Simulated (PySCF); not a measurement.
Gas-phase reaction: BO + ClO ⇌ BOCl + O

Energies from PySCF (xtb for GFN2), thermal terms from the rigid-rotor harmonic-oscillator model, ideal gas at 1 bar. The comparison is the NASA 1993 polynomial table, which mixes measured and estimated data. After a fit of one offset per element over all species, the range-separated, M06-2X, PBE0/def2-QZVP and CCSD(T)/def2-TZVPP enthalpies, where run, lie to one side of the table for BO (+18 kJ/mol), BOCl (-56 kJ/mol): a fault of the table's entry, another state or a shared error of the levels is possible; this was not checked at source. † marks an energy on the PBE0/def2-TZVP geometry and frequencies; other levels use their own. 6-31G* has spherical d functions here. Open shells (unrestricted): BO (multiplicity 2), ClO (multiplicity 2, electronic degeneracy 4), O (multiplicity 3, electronic degeneracy 9); the rest are closed-shell singlets. GFN2 has no spin-polarisation term. Spin-orbit splitting is ignored; it lowers the true energy and changes the entropy of ClO, O. B3LYP is the form with VWN-RPA correlation. For this reaction the table lies outside the span of B3LYP, M06-2X, PBE0, r2SCAN, ωB97M-V, ωB97X-V in their largest bases here; which side is off was not settled. The harmonic model lacks anharmonicity and excited electronic states, which grow with temperature; levels with a mode under 35 cm⁻¹ are left out. The table's entry may be an old estimate for BO, ClO, BOCl (not checked at source).

log10 K (1 bar standard state):

| T (K) | table | B3LYP/6-31G* | B3LYP/def2-TZVP† | GFN2-xTB | M06-2X/def2-TZVP† |
|---|---|---|---|---|---|
| 600 | 13.1 | 19.4 | 17.6 | -8.1 | 18.6 |
| 800 | 9.5 | 14.2 | 12.9 | -6.4 | 13.6 |
| 1400 | 4.9 | 7.6 | 6.9 | -4.1 | 7.3 |
| 1800 | 3.6 | 5.7 | 5.1 | -3.4 | 5.4 |
| 2000 | 3.2 | 5.0 | 4.5 | -3.1 | 4.8 |
Ten kJ in ΔG° is worth 0.87 decades in K at 600 K and 0.26 at 2000 K.
